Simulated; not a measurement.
Molecule: MoF2, net charge 0, quintet state. SMILES: [F][Mo][F]
Structure (B3LYP-D3(BJ)/def2-TZVP minimum search):
```
Mo
F 1 1.8819
F 1 1.8819 2 135.42
```
Charge 0, spin multiplicity 5.

Quantity: size of the dipole moment, in D. Conventions: STO-3G and 3-21G all-electron and non-relativistic; spin-orbit terms left out; 6-31G* and kin with 6d, 5d where marked; def2 sets with scalar-relativistic core potentials past Kr; LANL2DZ with its own core potentials from Na on; open shells spin-unrestricted; no dispersion term unless named. Ab initio and DFT rows: single points at B3LYP-D3(BJ) geometries. The spin state of an ion or metal species was assumed, not searched.

| level | program | size of the dipole moment (D) |
|---|---|---|
| PBE/STO-3G | unnamed code | 0.76 |
| PBE/3-21G | unnamed code | 1.25 |
| PBE/LANL2DZ | unnamed code | 1.83 |
| PBE/def2-SVP | unnamed code | 1.53 |
| PBE/6-31G* with LANL2DZ past Ar | unnamed code | 1.27 |

No value to compare with is used here. The 5 habitual levels span 0.76 (PBE/STO-3G) to 1.83 D (PBE/LANL2DZ).

The sets are all those run for this method; left out are runs that failed, that the program found above a lower state of the same kind, or whose <S^2> lies over 0.5 above the pure value.
